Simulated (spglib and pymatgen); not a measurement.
Space group F-43m (No. 216); a = 6.906 Å, b = 6.906 Å, c = 6.906 Å, α = 90.00°, β = 90.00°, γ = 90.00°

```json
[
 {"atom": "Yb", "site": "4d", "symmetry": "-43m", "x": "0.7500", "y": "0.7500", "z": "0.7500"},
 {"atom": "Cd", "site": "4a", "symmetry": "-43m", "x": "0.0000", "y": "0.0000", "z": "0.0000"},
 {"atom": "Ni", "site": "16e", "symmetry": ".3m", "x": "0.1249", "y": "0.1249", "z": "0.3751"}
]
```

What layers does a cut along (111) meet, and what is the surface unit cell?

Surface mesh 4.883 Å × 4.883 Å, angle 120.0°, area 20.65 Å². The stacking repeats (up to a lateral shift) every 3.987 Å. Layers (atoms within 0.1 Å grouped), per mesh:

```csv
layer,height (Å),atoms,gap to next (Å)
1,0.00,Cd,0.50
2,0.50,Ni,0.50
3,1.00,Yb,1.49
4,2.49,Ni3,1.50
```

Coordinates from mp-1077738 of the Materials Project (computed, not measured). Worked out with spglib and pymatgen to 0.01 Å.
